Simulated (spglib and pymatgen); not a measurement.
Cs: cubic, a = 9.9646 Å, b = 9.9646 Å, c = 9.9646 Å, α = 90.00°, β = 90.00°, γ = 90.00°.

Give the spacings of the planes (0 3 -2) and (312) and the angle between them.

d(0 3 -2) = 2.764 Å, d(312) = 2.663 Å, angle between normals 94.3°; both lie in the zone [8 -6 -9].

Compute d for (2 -1 3) and (0 -1 3) and their interplanar angle.

d(2 -1 3) = 2.663 Å, d(0 -1 3) = 3.151 Å, angle between normals 32.3°; both lie in the zone [0 -3 -1].

Compute d for (021) and (011) and their interplanar angle.

d(021) = 4.456 Å, d(011) = 7.046 Å, angle between normals 18.4°; both lie in the zone [100].

The structure is the DFT-relaxed one (GGA, GGA+U or r2SCAN) of Materials Project entry mp-949029. (spglib and pymatgen; tolerance 0.01 Å.)
